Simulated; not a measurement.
Consider KNiF3 (Pm-3m).

The database entry behind the starting cell differs from later determinations by our own check (about 0.35 % short), so it need not match the best structure at ambient conditions.

```
K Ni F
1.0
     0.00000    0.00000   -4.00000
     0.00000   -4.00000    0.00000
    -4.00000    0.00000    0.00000
K Ni F
1 1 3
Direct
  0.00000 0.00000 0.00000
  0.50000 0.50000 0.50000
  0.50000 0.50000 0.00000
  0.00000 0.50000 0.50000
  0.50000 0.00000 0.50000
```

The cell and positions come from the Crystallography Open Database and are kept as given unless a step says otherwise. The program's search for lower electronic states was switched off, so nothing shows that the state found is the lowest. PAW set soft_2, made with PBE.

A constrained-RPA run (non-magnetic LDA; Ni d, bands v4 to c1, 6×6×6 mesh, medium accuracy) builds 5 functions on bands 2.4 eV wide, with 8.0 electrons in the window. The bare on-site interaction is 23.2 eV and the bare J 0.78 eV.

**Question.** Estimate U, U′ and J.

On the Ni d shell, U = 8.17 eV (35 % of the bare value), U′ = 6.87 eV, J = 0.65 eV.

The parent state is non-magnetic and the interaction static (zero frequency); U depends on the window and the orbitals, so it belongs to this model alone.

The run (SCF and constrained RPA, LDA, KNiF3, 5 atoms, k-mesh 6×6×6, cutoff 420 eV, screening k-mesh 6×6×6) took 2.8 min on 8 threads of Arm Neoverse V2, shared host.

[Paths, hosts, dates, memory and timing lines, banners, echoed tables and standing remarks are left out of the program output.]

[Logs are printed without paths, hosts, clocks, repeated set-up lines and the standing remarks that a program may print on its own settings, such as how far it seeks lower states.]

[Runs of the session that timed out or met a known fault of the program may be left out.]

[Hosts, paths, dates, database ids (printed as entryN), source tags and the programs' standing remarks are cut or masked in the printed files.]
